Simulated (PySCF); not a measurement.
Gas-phase reaction: GaI + I2 ⇌ GaI3

Energies from PySCF, thermal terms from the rigid-rotor harmonic-oscillator model, ideal gas at 1 bar. † marks an energy on the PBE0/def2-TZVP geometry and frequencies. MP2 and CCSD(T) freeze the core. All species are closed-shell singlets. I: scalar-relativistic def2 core potential, no spin-orbit coupling. Ga: all electrons, no relativistic terms. MP2 isn't extrapolated to the basis-set limit; its ΔH°(298 K) is -296.8 kJ in def2-SVP and -297.6 kJ in def2-TZVPP. CCSD(T) isn't extrapolated to the basis-set limit; its ΔH°(298 K) is -266.8 kJ in def2-SVP and -268.4 kJ in def2-TZVPP. The harmonic model lacks anharmonicity and excited electronic states, which grow with temperature; levels with a mode under 35 cm⁻¹ are left out. Soft modes under 120 cm⁻¹ make the harmonic entropy rough for GaI3.

ΔH° and ΔS° at 298 K: CCSD(T)/def2-SVP† -267 kJ, -135 J/K; CCSD(T)/def2-TZVPP† -268 kJ, -135 J/K; HF/def2-TZVP† -244 kJ, -135 J/K; MP2/def2-SVP† -297 kJ, -135 J/K; PBE0/def2-SVP† -254 kJ, -135 J/K.

**Question.** With the heat capacities included, give log10 K (1 bar) at 500, 1200, 1600, 2000, 2500 K from CCSD(T)/def2-SVP†, CCSD(T)/def2-TZVPP†, HF/def2-TZVP†, MP2/def2-SVP†, PBE0/def2-SVP†.

**Answer.** 
| T (K) | CCSD(T)/def2-SVP† | CCSD(T)/def2-TZVPP† | HF/def2-TZVP† | MP2/def2-SVP† | PBE0/def2-SVP† |
|---|---|---|---|---|---|
| 500 | 20.9 | 21.1 | 18.5 | 24.0 | 19.6 |
| 1200 | 4.8 | 4.9 | 3.8 | 6.1 | 4.3 |
| 1600 | 2.0 | 2.1 | 1.3 | 3.0 | 1.6 |
| 2000 | 0.4 | 0.4 | -0.2 | 1.1 | 0.0 |
| 2500 | -0.9 | -0.9 | -1.4 | -0.3 | -1.2 |
